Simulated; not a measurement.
```yaml
crystal:
  lattice:
    - [3.23822, 0.00000, 0.00000]
    - [-1.61911, 2.80438, 0.00000]
    - [0.00000, 0.00000, 5.31639]
  atoms:
    - { symbol: V, position: [0.66667, 0.33333, 0.74342] }
    - { symbol: V, position: [0.33333, 0.66667, 0.25658] }
    - { symbol: O, position: [0.00000, 0.00000, 0.50000] }
    - { symbol: O, position: [0.66667, 0.33333, 0.14263] }
    - { symbol: O, position: [0.33333, 0.66667, 0.85737] }
```

Q: Give it as an XYZ file.

A: 
```xyz
5
Lattice="3.2382 0.0000 0.0000 -1.6191 2.8044 0.0000 0.0000 0.0000 5.3164" Properties=species:S:1:pos:R:3 pbc="T T T"
V      1.6191     0.9348     3.9523
V      0.0000     1.8696     1.3641
O      0.0000     0.0000     2.6582
O      1.6191     0.9348     0.7583
O      0.0000     1.8696     4.5581
```

The structure was relaxed: PBE, magnetic, in a state not proven the lowest, no dispersion term. The cell is a decorated prototype, which may or may not be a known phase. (spglib and pymatgen; tolerance 0.01 Å.)
